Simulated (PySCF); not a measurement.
Precursor series Sc F-NH2. Isolated molecules, 0 K electronic values unless said otherwise. One relaxed conformer stands for each flexible species; it need not be the lowest.

The charge on the central atom (meta-Löwdin) from two functionals at the same geometries (BP86-D3(BJ)/def2-SVP), both in PySCF: PBE-D3(BJ)/def2-TZVP and TPSSh-D3(BJ)/def2-TZVP. 

| species | TPSSh-D3(BJ)/def2-TZVP (e) |
|---|---|
| 0 of 3 F replaced by NH2 ([Sc(F)3]) | 1.54 |
| 1 of 3 F replaced by NH2 | 1.40 |
| 2 of 3 F replaced by NH2 ([Sc(F)(NH2)2]) | 1.29 |
| 3 of 3 F replaced by NH2 | 1.19 |

Question: What does PBE-D3(BJ)/def2-TZVP give for each?

Answer: 
- 0 of 3 F replaced by NH2 ([Sc(F)3]): 1.44
- 1 of 3 F replaced by NH2: 1.31
- 2 of 3 F replaced by NH2 ([Sc(F)(NH2)2]): 1.20
- 3 of 3 F replaced by NH2: 1.10
Over these rows, drawn at random from the members with no instability flagged (it was tested for open shells, ions and some series alone), PBE minus TPSSh-D3(BJ): mean -0.09 e, from -0.09 e to -0.09 e.
